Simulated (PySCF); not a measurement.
Gas-phase reaction: 3 Si(OH)₄ + 3 HF + O₃ → 3 SiF(OH)₃ + 3 H₂O₂

Energies from PySCF (xtb for GFN2), thermal terms from the rigid-rotor harmonic-oscillator model, ideal gas at 1 bar. † marks an energy on the PBE0/def2-TZVP geometry and frequencies; other levels use their own. CCSD(T) freezes the core. All species are closed-shell singlets. B3LYP is the form with VWN-RPA correlation. SiF(OH)₃: computed as isolated molecules; such fragments, hydroxides, amides, oligomers or adducts are transient or little studied in the gas. CCSD(T) isn't extrapolated to the basis-set limit. Strong static correlation: O₃. Warning, large T1 diagnostic: O₃ (CCSD(T)/def2-TZVPP†). Warning, point group unlike the PBE0 one: H₂O₂ (GFN2-xTB).

| level | ΔH°(298 K), kJ |
|---|---|
| B3LYP/def2-TZVP† | 13 |
| BLYP/def2-TZVP† | 42 |
| CCSD(T)/def2-TZVPP† | (withheld) |
| GFN2-xTB | (withheld) |
| r2SCAN/def2-TZVP† | 40 |
| ωB97M-V/def2-TZVP† | (withheld) |
| ωB97X-V/def2-TZVP† | 1 |

Fill in the missing entries.


- CCSD(T)/def2-TZVPP†, ΔH°(298 K), kJ: 51
- GFN2-xTB, ΔH°(298 K), kJ: -231
- ωB97M-V/def2-TZVP†, ΔH°(298 K), kJ: 1
